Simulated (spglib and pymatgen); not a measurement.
**DySiRu2C structure problem**

An unreduced description of a crystal follows.

```cif
data_C2Dy2Ru4Si2
_chemical_formula_sum 'C2 Dy2 Ru4 Si2'
_space_group_name_H-M_alt 'P 1'
_space_group_IT_number 1
_cell_length_a 3.81045
_cell_length_b 9.26932
_cell_length_c 5.88488
_cell_angle_alpha 59.881
_cell_angle_beta 71.110
_cell_angle_gamma 101.861
loop_
_space_group_symop_operation_xyz
  'x, y, z'
loop_
_atom_site_label
_atom_site_type_symbol
_atom_site_fract_x
_atom_site_fract_y
_atom_site_fract_z
_atom_site_occupancy
C1 C 0.86138 0.95509 0.98861 1
C2 C 0.36138 0.45509 0.48861 1
Dy1 Dy 0.06388 0.70509 0.33361 1
Dy2 Dy 0.65888 0.20509 0.64361 1
Ru1 Ru 0.14053 0.39814 0.87336 1
Ru2 Ru 0.58223 0.51204 0.10386 1
Ru3 Ru 0.96833 0.89814 0.71776 1
Ru4 Ru 0.75443 0.01204 0.25946 1
Si1 Si 0.34241 0.70509 0.77655 1
Si2 Si 0.38035 0.20509 0.20067 1
```

**Question.** Find the space group, the conventional cell and the occupied Wyckoff positions.

**Answer.** Orthorhombic, point group mmm, Pearson symbol oS20; the primitive cell holds 10 atoms. Sites, in one of the equivalent choices of origin:

Space group Cmcm (No. 63); a = 3.8104 Å, b = 11.1359 Å, c = 7.1616 Å, α = β = γ = 90.00°

| atom | site | symmetry | x | y | z |
|---|---|---|---|---|---|
| Dy | 4c | m2m | 0.0000 | 0.0475 | 0.2500 |
| Si | 4c | m2m | 0.0000 | 0.2310 | 0.7500 |
| Ru | 8f | m.. | 0.0000 | 0.3361 | 0.0569 |
| C | 4b | 2/m.. | 0.0000 | 0.5000 | 0.0000 |

The structure is the DFT-relaxed one (GGA, GGA+U or r2SCAN) of Materials Project entry mp-570595. Analysis: spglib and pymatgen, 0.01 Å.
